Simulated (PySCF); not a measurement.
Gas-phase reaction: 2 Sb + 3 SbCl5 → 5 SbCl3

Computed with PySCF (xtb for GFN2) and rigid-rotor harmonic-oscillator thermochemistry at 1 bar. † marks an energy on the PBE0/def2-TZVP geometry and frequencies; other levels use their own. Open shells (unrestricted): Sb (multiplicity 4); the rest are closed-shell singlets. GFN2 has no spin-polarisation term. B3LYP is the form with VWN-RPA correlation. Sb: scalar-relativistic def2 core potential, no spin-orbit coupling. The harmonic model lacks anharmonicity and excited electronic states, which grow with temperature; levels with a mode under 35 cm⁻¹ are left out. Soft modes under 120 cm⁻¹ make the harmonic entropy rough for SbCl5, SbCl3.

ΔH° and ΔS° at 298 K: B3LYP/def2-TZVP† -1056 kJ, 121 J/K; BLYP/def2-TZVP† -1106 kJ, 121 J/K; GFN2-xTB -1111 kJ, 79 J/K; M06-2X/def2-TZVP† -798 kJ, 121 J/K.

Problem. With the heat capacities included, give log10 K (1 bar) at 600, 1200, 1600, 1800, 2000 K from B3LYP/def2-TZVP†, BLYP/def2-TZVP†, GFN2-xTB, M06-2X/def2-TZVP†.

Solution. 
```json
[
 {"T (K)": "600", "B3LYP/def2-TZVP†": "98.1", "BLYP/def2-TZVP†": "102.4", "GFN2-xTB": "100.6", "M06-2X/def2-TZVP†": "75.6"},
 {"T (K)": "1200", "B3LYP/def2-TZVP†": "51.5", "BLYP/def2-TZVP†": "53.7", "GFN2-xTB": "51.6", "M06-2X/def2-TZVP†": "40.3"},
 {"T (K)": "1600", "B3LYP/def2-TZVP†": "39.7", "BLYP/def2-TZVP†": "41.4", "GFN2-xTB": "39.2", "M06-2X/def2-TZVP†": "31.3"},
 {"T (K)": "1800", "B3LYP/def2-TZVP†": "35.8", "BLYP/def2-TZVP†": "37.2", "GFN2-xTB": "35.1", "M06-2X/def2-TZVP†": "28.3"},
 {"T (K)": "2000", "B3LYP/def2-TZVP†": "32.6", "BLYP/def2-TZVP†": "33.9", "GFN2-xTB": "31.7", "M06-2X/def2-TZVP†": "25.9"}
]
```
